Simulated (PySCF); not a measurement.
Gas-phase reaction: 3 C4H8 (cis-2-butene) + 4 H ⇌ 4 C3H7 (i-propyl)

Method: PySCF energies (xtb for GFN2) plus ideal-gas RRHO corrections (1 bar). Table values come from the NASA 1993 polynomials. S°(298 K) at PBE0/def2-TZVP differs from the NASA 1993 table for C4H8 (cis-2-butene) (-6 J/mol/K); whether the harmonic model or the table's entry is off was not settled. † marks an energy on the PBE0/def2-TZVP geometry and frequencies; other levels use their own. CCSD(T) freezes the core. 6-31G* has spherical d functions here. Open shells (unrestricted): H (multiplicity 2), C3H7 (i-propyl) (multiplicity 2); the rest are closed-shell singlets. GFN2 has no spin-polarisation term. B3LYP is the form with VWN-RPA correlation. CCSD(T) isn't extrapolated to the basis-set limit. The harmonic model lacks anharmonicity and excited electronic states, which grow with temperature; levels with a mode under 35 cm⁻¹ are left out. Internal rotation in C4H8 (cis-2-butene), C3H7 (i-propyl) is treated as a harmonic vibration of one conformer, which makes the entropy rough. The table's entry may be an old estimate for C4H8 (cis-2-butene), C3H7 (i-propyl) (not checked at source).

log10 K (1 bar standard state):

```json
[
 {"T (K)": "800", "table": "19.4", "B3LYP/6-31G*": "26.8", "CCSD(T)/def2-SVP†": "21.9", "GFN2-xTB": "25.5", "HF/6-31G*": "24.1", "HF/def2-TZVP†": "24.1"},
 {"T (K)": "1000", "table": "12.8", "B3LYP/6-31G*": "19.2", "CCSD(T)/def2-SVP†": "15.3", "GFN2-xTB": "18.2", "HF/6-31G*": "16.9", "HF/def2-TZVP†": "17.1"},
 {"T (K)": "1200", "table": "8.3", "B3LYP/6-31G*": "14.1", "CCSD(T)/def2-SVP†": "10.9", "GFN2-xTB": "13.3", "HF/6-31G*": "12.0", "HF/def2-TZVP†": "12.3"},
 {"T (K)": "1400", "table": "5.0", "B3LYP/6-31G*": "10.4", "CCSD(T)/def2-SVP†": "7.7", "GFN2-xTB": "9.8", "HF/6-31G*": "8.5", "HF/def2-TZVP†": "9.0"},
 {"T (K)": "1800", "table": "0.6", "B3LYP/6-31G*": "5.5", "CCSD(T)/def2-SVP†": "3.4", "GFN2-xTB": "5.0", "HF/6-31G*": "3.8", "HF/def2-TZVP†": "4.4"}
]
```
Ten kJ in ΔG° is worth 0.65 decades in K at 800 K and 0.29 at 1800 K.
